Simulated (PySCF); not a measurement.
All values below come from PBE-D3(BJ)/def2-TZVP // r2SCAN-D4/def2-TZVP (PySCF 2.14.0). Gas-phase values, no solvent. One relaxed conformer stands for a flexible species; it need not be the lowest. Excitations are Tamm–Dancoff values on a coarser integration grid. The basis has no diffuse functions, so Rydberg states are missing or too high.

Reference species (SMILES): `[F][In]([NH2])[NH2]` (neutral, multiplicity 1).

The S1–T1 gap (TDA) is 0.48 eV and the HOMO is -6.22 eV. The HOMO–LUMO gap is 4.01 eV and the S1 excitation (TDA) is 4.25 eV.

Changed species: `[F][In]([F])[F]` (0 of 3 F replaced by NH2; the reference has 2 of 3 F replaced by NH2).

### Question
What does the change do to the S1–T1 gap (TDA), HOMO, HOMO–LUMO gap and S1 excitation (TDA)?

### Answer
the S1–T1 gap (TDA) rises by 0.03 eV, to 0.51 eV; the HOMO falls by 2.96 eV, to -9.18 eV; the HOMO–LUMO gap rises by 0.77 eV, to 4.78 eV; the S1 excitation (TDA) increases by 0.80 eV, to 5.05 eV.
